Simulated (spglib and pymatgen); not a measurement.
## NbTe$_{4}$Cl$_{4}$O: a form to analyse

An unreduced description of a crystal follows.

```cif
data_Cl16Nb4O4Te16
_chemical_formula_sum 'Cl16 Nb4 O4 Te16'
_space_group_name_H-M_alt 'P 1'
_space_group_IT_number 1
_cell_length_a 12.94293
_cell_length_b 13.51070
_cell_length_c 16.20132
_cell_angle_alpha 80.499
_cell_angle_beta 29.859
_cell_angle_gamma 93.363
loop_
_space_group_symop_operation_xyz
  'x, y, z'
loop_
_atom_site_label
_atom_site_type_symbol
_atom_site_fract_x
_atom_site_fract_y
_atom_site_fract_z
_atom_site_occupancy
Cl1 Cl 0.90307 0.71451 0.02952 1
Cl2 Cl 0.43337 0.00041 0.79182 1
Cl3 Cl 0.42897 0.46001 0.05042 1
Cl4 Cl 0.37607 0.69751 0.57122 1
Cl5 Cl 0.74317 0.74341 0.46962 1
Cl6 Cl 0.06737 0.20731 0.66722 1
Cl7 Cl 0.58597 0.23131 0.17032 1
Cl8 Cl 0.79607 0.50591 0.94882 1
Cl9 Cl 0.22757 0.72221 0.96522 1
Cl10 Cl 0.22827 0.18481 0.25922 1
Cl11 Cl 0.94457 0.48121 0.55482 1
Cl12 Cl 0.10477 0.99611 0.85282 1
Cl13 Cl 0.73877 0.20301 0.72822 1
Cl14 Cl 0.26907 0.48891 0.49052 1
Cl15 Cl 0.94387 0.01861 0.26082 1
Cl16 Cl 0.58617 0.97211 0.34972 1
Nb1 Nb 0.03757 0.34241 0.57672 1
Nb2 Nb 0.54607 0.34381 0.07362 1
Nb3 Nb 0.62607 0.85961 0.44642 1
Nb4 Nb 0.13457 0.86101 0.94332 1
O1 O 0.90647 0.85121 0.16942 1
O2 O 0.75317 0.33391 0.86372 1
O3 O 0.26567 0.35221 0.35062 1
O4 O 0.41897 0.86951 0.65632 1
Te1 Te 0.21417 0.22851 0.89062 1
Te2 Te 0.59847 0.23371 0.40342 1
Te3 Te 0.88827 0.25821 0.33442 1
Te4 Te 0.35457 0.76061 0.34992 1
Te5 Te 0.85577 0.85551 0.57292 1
Te6 Te 0.28387 0.94521 0.18562 1
Te7 Te 0.97967 0.83391 0.75062 1
Te8 Te 0.81757 0.44281 0.17012 1
Te9 Te 0.31637 0.34791 0.94712 1
Te10 Te 0.50917 0.68021 0.11682 1
Te11 Te 0.19247 0.36951 0.76942 1
Te12 Te 0.95797 0.97491 0.62942 1
Te13 Te 0.30337 0.75211 0.12722 1
Te14 Te 0.57367 0.96971 0.11662 1
Te15 Te 0.66297 0.52321 0.40322 1
Te16 Te 0.86877 0.45131 0.39282 1
```

Question: Find the space group, the conventional cell and the occupied Wyckoff positions.

Answer: Triclinic, point group -1, Pearson symbol aP40; the primitive cell holds 40 atoms. Sites, in one of the equivalent choices of origin:

Space group P-1 (No. 2); a = 8.142 Å, b = 12.492 Å, c = 12.943 Å, α = 81.25°, β = 82.18°, γ = 78.72°

| atom | site | symmetry | x | y | z |
|---|---|---|---|---|---|
| Nb | 2i | 1 | 0.4426 | 0.2407 | 0.7318 |
| Nb | 2i | 1 | 0.0557 | 0.7579 | 0.2736 |
| Te | 2i | 1 | 0.4353 | 0.4215 | 0.2799 |
| Te | 2i | 1 | 0.2426 | 0.1268 | 0.2413 |
| Te | 2i | 1 | 0.7488 | 0.3411 | 0.3584 |
| Te | 2i | 1 | 0.2228 | 0.2678 | 0.3842 |
| Te | 2i | 1 | 0.7691 | 0.1565 | 0.1234 |
| Te | 2i | 1 | 0.5176 | 0.3496 | 0.0845 |
| Te | 2i | 1 | 0.7246 | 0.1320 | 0.3442 |
| Te | 2i | 1 | 0.0667 | 0.2462 | 0.0826 |
| Cl | 2i | 1 | 0.1487 | 0.6417 | 0.1333 |
| Cl | 2i | 1 | 0.4305 | 0.1013 | 0.8791 |
| Cl | 2i | 1 | 0.0930 | 0.5958 | 0.3988 |
| Cl | 2i | 1 | 0.4872 | 0.1056 | 0.6115 |
| Cl | 2i | 1 | 0.3823 | 0.3872 | 0.5865 |
| Cl | 2i | 1 | 0.0399 | 0.8704 | 0.4102 |
| Cl | 2i | 1 | 0.6743 | 0.6205 | 0.1533 |
| Cl | 2i | 1 | 0.0823 | 0.9169 | 0.1414 |
| O | 2i | 1 | 0.1641 | 0.2322 | 0.7292 |
| O | 2i | 1 | 0.3411 | 0.7495 | 0.2702 |

Structure: Materials Project mp-1204459, relaxed with DFT. By spglib and pymatgen, symprec 0.01 Å.
